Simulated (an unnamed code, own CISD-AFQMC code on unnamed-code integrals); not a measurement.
S2, SMILES `S=S` (lower triplet) (charge 0, multiplicity 3). The linear singlet lies higher and needs more than one determinant, so no gap is given.

Z-matrix (Å, degrees):
```
S
S 1 1.9037
```
Charge 0, spin multiplicity 3.

Frozen-core energies in cc-pVTZ from the unnamed code at a geometry from B3LYP-D3(BJ)/def2-TZVP; the HF reference has <S^2> = 2.05 and the T1 diagnostic is 0.017.

| level | energy (Ha) |
|---|---|
| HF | -795.09617 |
| MP2 | -795.40901 |
| CCSD | -795.43592 |

Q: Estimate the energies of CCSD(T), CCSDT, phaseless AFQMC, CISD trial (own CISD-AFQMC code on the unnamed code integrals; ±0.40 mHa) and CCSDT(Q), and give each level's difference from CCSDT(Q).

A: 
```
level                                                                             energy (Ha)  difference from CCSDT(Q) (mHa)
--------------------------------------------------------------------------------  -----------  ------------------------------
MP2                                                                                -795.40901                           48.67
CCSD                                                                               -795.43592                           21.76
CCSD(T)                                                                            -795.45513                            2.55
CCSDT                                                                              -795.45615                            1.53
phaseless AFQMC, CISD trial (own CISD-AFQMC code on the unnamed code integrals; ±0.40 mHa)   -795.45595                            1.73
CCSDT(Q)                                                                           -795.45768                            0.00
```
